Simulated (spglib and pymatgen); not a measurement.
Simulated powder pattern, Co Kα, λ = 1.79026 Å (kinematic, ideal powder, no thermal factors, no anomalous dispersion; the 14 strongest lines at most, above 1 %, up to 2θ = 90°):

| 2θ (°) | I/Imax (%) |
|---|---|
| 17.46 | 27 |
| 19.04 | 30 |
| 19.93 | 30 |
| 20.07 | 29 |
| 28.89 | 76 |
| 29.07 | 37 |
| 31.09 | 62 |
| 32.75 | 51 |
| 33.05 | 100 |
| 51.10 | 30 |
| 51.42 | 60 |
| 56.17 | 31 |
| 56.57 | 31 |
| 56.77 | 30 |

**Question.** Pick the candidate that matches the pattern.
(A) SnBr4, P2₁/c (No. 14), a = 10.5907 Å, b = 7.1344 Å, c = 10.7219 Å, α = γ = 90.00°, β = 102.36°
(B) Sn7Ru3, Im-3m (No. 229), a = b = c = 9.4058 Å, α = β = γ = 90.00°
(C) TaBr5, C2/m (No. 12), a = 19.9689 Å, b = 19.0634 Å, c = 6.3584 Å, α = γ = 90.00°, β = 90.75°
(D) SnO, Pmn2₁ (No. 31), a = 3.3550 Å, b = 5.6741 Å, c = 4.2220 Å, α = β = γ = 90.00°

**Answer.** A, SnBr4, P2₁/c (No. 14), a = 10.5907 Å, b = 7.1344 Å, c = 10.7219 Å, α = γ = 90.00°, β = 102.36°

Other candidates: TaBr5, DFT-relaxed, Materials Project mp-1203015; Sn7Ru3, DFT-relaxed, Materials Project mp-22344; SnO, DFT-relaxed, Materials Project mp-545552.

Coordinates from mp-23216 of the Materials Project (computed, not measured). Worked out with spglib and pymatgen to 0.01 Å.
